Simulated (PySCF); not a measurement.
The group X on SiH2(OH)-X is varied. All species are isolated molecules in the gas phase. One relaxed conformer stands for each flexible species; it need not be the lowest. Strings in code marks are SMILES.

B3LYP has the VWN-RPA correlation part, as in Gaussian. Excitations are Tamm–Dancoff values on a coarser integration grid. The basis has no diffuse functions, so Rydberg states are missing or too high.

A: X = propynyl
B: X = vinyl
C: X = chloro (`O[SiH2]Cl` (H–O–Si–Cl torsion 61°))
D: X = selanyl
E: X = germyl
F: X = thioformyl

Problem. Put the candidates in order of S1 excitation (TDA), lowest first, for PySCF with B3LYP-D3(BJ)/def2-TZVP // PBE0-D4/def2-TZVP.

Solution. F (2.10 eV), D (5.41 eV), A (5.63 eV), E (6.01 eV), B (6.42 eV), C (7.43 eV)
